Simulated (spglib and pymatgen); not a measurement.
Space group Pnma (No. 62); a = 6.3195 Å, b = 3.9707 Å, c = 6.8283 Å, α = β = γ = 90.00°

```csv
atom,site,symmetry,x,y,z
Hf,4c,.m.,0.4893,0.2500,0.1990
Fe,4c,.m.,0.1561,0.2500,0.9408
Si,4c,.m.,0.2086,0.7500,0.1076
```

In the conventional cell, repeated periodically, the Fe atom at (0.1561, 0.2500, 0.9408) of the first cell is replaced by Sc; no atom relaxes.

Problem. Which space group has the crystal after this change?

Solution. Monoclinic, point group m (order 2, from 8), Pearson symbol mP12. Geometry alone; nothing is said of energy. Sites in one of the equivalent settings:

Space group Pm (No. 6); a = 6.3195 Å, b = 3.9707 Å, c = 6.8283 Å, α = 90.00°, β = 90.00°, γ = 90.00°

```
atom  site  symmetry       x       y       z
----  ----  --------  ------  ------  ------
Hf      1a         m  0.9893  0.0000  0.3010
Hf      1b         m  0.0107  0.5000  0.6990
Hf      1b         m  0.5107  0.5000  0.8010
Hf      1a         m  0.4893  0.0000  0.1990
Sc      1a         m  0.1561  0.0000  0.9408
Fe      1b         m  0.8439  0.5000  0.0592
Fe      1b         m  0.3439  0.5000  0.4408
Fe      1a         m  0.6561  0.0000  0.5592
Si      1a         m  0.2914  0.0000  0.6076
Si      1b         m  0.7086  0.5000  0.3924
Si      1b         m  0.2086  0.5000  0.1076
Si      1a         m  0.7914  0.0000  0.8924
```

Structure: Materials Project mp-1102314, relaxed with DFT. By spglib and pymatgen, symprec 0.01 Å.
